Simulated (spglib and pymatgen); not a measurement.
# Mg2SiSe4 in Pnma

Space group Pnma (No. 62); a = 13.394 Å, b = 7.833 Å, c = 6.256 Å, α = 90.00°, β = 90.00°, γ = 90.00°

| atom | site | symmetry | x | y | z |
|---|---|---|---|---|---|
| Mg | 4a | -1 | 0.0000 | 0.0000 | 0.0000 |
| Mg | 4c | .m. | 0.2315 | 0.2500 | 0.5041 |
| Si | 4c | .m. | 0.4110 | 0.2500 | 0.0941 |
| Se | 4c | .m. | 0.0924 | 0.7500 | 0.2344 |
| Se | 4c | .m. | 0.0675 | 0.2500 | 0.2570 |
| Se | 8d | 1 | 0.3325 | 0.0214 | 0.2491 |

All Si atoms are moved by 0.15 Å along [100], the rest is kept.

Problem. Which space group has the crystal after this change?

Solution. Orthorhombic, point group mm2 (order 4, from 8), Pearson symbol oP28. Sites in one of the equivalent settings:

Space group Pmc2₁ (No. 26); a = 7.8327 Å, b = 6.2559 Å, c = 13.3936 Å, α = 90.00°, β = 90.00°, γ = 90.00°

| atom | site | symmetry | x | y | z |
|---|---|---|---|---|---|
| Mg | 4c | 1 | 0.2500 | 0.2500 | 0.5000 |
| Mg | 2a | m.. | 0.0000 | 0.7459 | 0.2685 |
| Mg | 2b | m.. | 0.5000 | 0.2459 | 0.2315 |
| Si | 2a | m.. | 0.0000 | 0.1559 | 0.1002 |
| Si | 2b | m.. | 0.5000 | 0.6559 | 0.4222 |
| Se | 2a | m.. | 0.0000 | 0.5156 | 0.0924 |
| Se | 2b | m.. | 0.5000 | 0.0156 | 0.4076 |
| Se | 2a | m.. | 0.0000 | 0.0070 | 0.9325 |
| Se | 2b | m.. | 0.5000 | 0.4930 | 0.0675 |
| Se | 4c | 1 | 0.2286 | 0.0009 | 0.1675 |
| Se | 4c | 1 | 0.2714 | 0.5009 | 0.3325 |

Structure: Materials Project mp-1192582, relaxed with DFT. (spglib and pymatgen; tolerance 0.01 Å.)
